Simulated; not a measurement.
The gradient vanishes at this geometry of C2H8Si2, reached from a start meant as 1,3-disilacyclobutane.

```xyz
12

C      0.2470     0.2506     1.3164
Si     1.2764    -0.1441    -0.2241
C     -0.2865    -0.5141    -1.2285
Si    -1.2440     0.3591     0.1531
H      0.5105     1.1209     1.9157
H      0.1728    -0.6173     1.9786
H      1.9869     1.0589    -0.7352
H      2.2574    -1.2573    -0.0956
H     -0.3617    -0.1291    -2.2445
H     -0.5034    -1.5865    -1.2468
H     -1.5630     1.7677    -0.2041
H     -2.4924    -0.3089     0.6152
```
Charge 0, spin multiplicity 1.

Task: Is this stationary point a minimum or a saddle point for r2SCAN/def2-TZVP, unrestricted as run? Give the evidence from the Hessian.

Result: Minimum. Vibrational wavenumbers (cm⁻¹): 91, 374, 408, 458, 504, 562, 622, 645, 658, 746, 752, 773 (the lowest ones). No other multiplicity that converged ends lower. At this point <S²> = 0.00.
